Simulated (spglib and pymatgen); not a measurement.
A powder of ErSiNi₃ is tetragonal.

Simulated powder pattern, Cu Kα1, λ = 1.54056 Å (kinematic, ideal powder, no thermal factors, no anomalous dispersion; the 18 strongest lines at most, above 1 %, up to 2θ = 90°):

```tsv
2θ (°)	I/Imax (%)
17.58	8.4
25.12	24
33.46	12
35.59	15
35.70	48
38.04	100
48.05	37
51.30	25
54.98	6.4
61.21	12
61.28	20
65.55	11
69.82	5.7
70.31	11
72.92	17
81.37	5.3
82.85	20
89.23	6.2
```

What lattice and cell parameters give these lines?

Centring I, a = b = 3.784 Å, c = 10.082 Å, α = β = γ = 90.00°. Lines: 17.58° (002), 25.12° (101), 33.46° (110), 35.59° (004), 35.70° (103), 38.04° (112), 48.05° (200), 51.30° (105), 54.98° (211), 61.21° (204), 61.28° (213), 65.55° (116), 69.82° (107), 70.31° (220), 72.92° (215), 81.37° (224), 82.85° (312), 89.23° (217). The structure behind the pattern has space group I4mm (No. 107); the lines alone need not fix it.

The structure is the DFT-relaxed one (GGA, GGA+U or r2SCAN) of Materials Project entry mp-1225459. Worked out with spglib and pymatgen to 0.01 Å.
